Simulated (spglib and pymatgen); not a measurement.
Simulated powder pattern, Cu Kα1, λ = 1.54056 Å (kinematic, ideal powder, no thermal factors, no anomalous dispersion; the 14 strongest lines at most, above 1 %, up to 2θ = 90°):

```csv
2θ (°),I/Imax (%)
21.07,100
22.07,61
25.58,35
29.64,34
30.75,95
31.78,26
31.98,33
33.08,39
33.49,61
36.22,38
45.32,40
46.98,32
47.72,25
52.51,37
```

Q: Which structure gives this pattern?
(A) Ho2SiSeO4, Pbcm (No. 57), a = 6.0420 Å, b = 6.9509 Å, c = 10.8214 Å, α = β = γ = 90.00°
(B) Ta2Si2SO12, Cc (No. 9), a = 15.3842 Å, b = 8.8758 Å, c = 9.2523 Å, α = γ = 90.00°, β = 124.49°
(C) Ho2SiSO4, Pbcm (No. 57), a = 6.1140 Å, b = 6.9218 Å, c = 10.6951 Å, α = β = γ = 90.00°
(D) Er2SiSO4, Cmce (No. 64), a = 10.7314 Å, b = 12.3888 Å, c = 6.8553 Å, α = β = γ = 90.00°

A: C, Ho2SiSO4, Pbcm (No. 57), a = 6.1140 Å, b = 6.9218 Å, c = 10.6951 Å, α = β = γ = 90.00°

Other candidates: Ta2Si2SO12, DFT-relaxed, Materials Project mp-2715681; Er2SiSO4, DFT-relaxed, Materials Project mp-555990; Ho2SiSeO4, DFT-relaxed, Materials Project mp-18584.

Structure: Materials Project mp-17366, relaxed with DFT. Worked out with spglib and pymatgen to 0.01 Å.
